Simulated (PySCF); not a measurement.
Gas-phase reaction: TaCl₄NH₂ + Cl → TaCl₅ + N + H₂

Method: PySCF energies plus ideal-gas RRHO corrections (1 bar). † marks an energy on the PBE0/def2-TZVP geometry and frequencies. Open shells (unrestricted): Cl (multiplicity 2, electronic degeneracy 6), N (multiplicity 4); the rest are closed-shell singlets. Spin-orbit splitting is ignored; it lowers the true energy and changes the entropy of Cl. B3LYP is the form with VWN-RPA correlation. Ta: scalar-relativistic def2 core potential, no spin-orbit coupling. TaCl₄NH₂: computed as isolated molecules; such fragments, hydroxides, amides, oligomers or adducts are transient or little studied in the gas. The harmonic model lacks anharmonicity and excited electronic states, which grow with temperature; levels with a mode under 35 cm⁻¹ are left out. Soft modes under 120 cm⁻¹ make the harmonic entropy rough for TaCl₄NH₂, TaCl₅.

ΔH° and ΔS° at 298 K: B3LYP/def2-TZVP† 296 kJ, 110 J/K; BLYP/def2-TZVP† 301 kJ, 110 J/K; HF/def2-TZVP† 119 kJ, 110 J/K; M06-2X/def2-TZVP† 293 kJ, 110 J/K.

### Question
With the heat capacities included, give log10 K (1 bar) at 500, 600, 1000, 2000, 2500 K from B3LYP/def2-TZVP†, BLYP/def2-TZVP†, HF/def2-TZVP†, M06-2X/def2-TZVP†.

### Answer
```
T (K)  B3LYP/def2-TZVP†  BLYP/def2-TZVP†  HF/def2-TZVP†  M06-2X/def2-TZVP†
-----  ----------------  ---------------  -------------  -----------------
500               -25.1            -25.6           -6.5              -24.7
600               -19.9            -20.3           -4.4              -19.6
1000               -9.4             -9.7           -0.2               -9.3
2000               -1.7             -1.8            3.0               -1.6
2500               -0.1             -0.2            3.6               -0.1
```
